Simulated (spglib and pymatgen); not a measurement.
**Er$_{2}$MoO$_{6}$: one structure**

This cell was written in a non-standard basis with a shifted origin.

```xyz
36
Lattice="-1.6736 -10.9109 5.0185 9.7926 5.4555 -5.0185 16.2379 0.0000 0.0000" Properties=species:S:1:pos:R:3 pbc="T T T"
Er     4.2989    -8.9093     3.2057
Er     9.9249    -6.1445     2.5643
Er     8.4655    -0.6890    -1.1715
Er    14.9283     4.6628    -4.3221
Er    18.8807    -3.2291     0.0551
Er    21.3736    -5.9197     0.6964
Er    12.4178    -8.5809     3.2057
Er     7.6287    -3.2291     1.3378
Mo    16.2947    -0.4337    -0.8724
Mo    25.2505     1.9711    -3.3816
Mo    11.0514    -3.4844    -0.2440
Mo     2.0956    -5.8892     2.2652
O     13.1604     3.7070    -3.4664
O     18.4896     1.2695    -1.7767
O     11.3327    -4.3617     1.3082
O     16.0135     0.4435    -2.4246
O     17.6528    -5.1876     0.7326
O      8.8565    -5.1876     0.6603
O     14.1857    -7.6251     2.3500
O     12.3550    -2.2929    -0.4864
O      6.9036    -1.7485    -0.1592
O      3.6938    -4.5177     1.5385
O     16.8755    -6.8570     2.6496
O     17.7528    -1.4015    -1.2568
O     15.1766    -4.3616     0.0847
O      4.5307     0.5996    -0.9707
O     23.6523     0.5996    -2.6549
O      9.5933    -2.5166     0.1404
O     12.1695     0.4435    -1.2011
O      9.6933     1.2695    -1.8490
O     10.4706     2.9389    -3.7660
O     22.8155    -4.5177    -0.1457
O      7.7090     3.1625    -3.1392
O     14.9912    -1.6252    -0.6300
O      3.3992    -7.0807     2.0228
O     20.4426    -2.1696    -0.9572
```

Q: Reduce this cell to its standard setting and name the space group.

A: Monoclinic, point group 2/m, Pearson symbol mS72; the primitive cell holds 36 atoms. Sites, in one of the equivalent choices of origin:

Space group C2/c (No. 15); a = 16.2379 Å, b = 10.9109 Å, c = 5.2902 Å, α = γ = 90.00°, β = 108.44°

```
atom  site  symmetry       x       y       z
----  ----  --------  ------  ------  ------
Er      8f         1  0.3333  0.1164  0.1222
Er      4e         2  0.0000  0.1370  0.7500
Er      4e         2  0.0000  0.3931  0.2500
Mo      8f         1  0.1550  0.1398  0.4374
O       8f         1  0.0913  0.4807  0.0795
O       8f         1  0.0715  0.7345  0.0822
O       8f         1  0.1058  0.2202  0.1281
O       8f         1  0.2369  0.0511  0.3608
O       8f         1  0.0797  0.0306  0.4857
O       8f         1  0.2716  0.2959  0.2572
```

The structure is the DFT-relaxed one (GGA, GGA+U or r2SCAN) of Materials Project entry mp-31122. (spglib and pymatgen; tolerance 0.01 Å.)
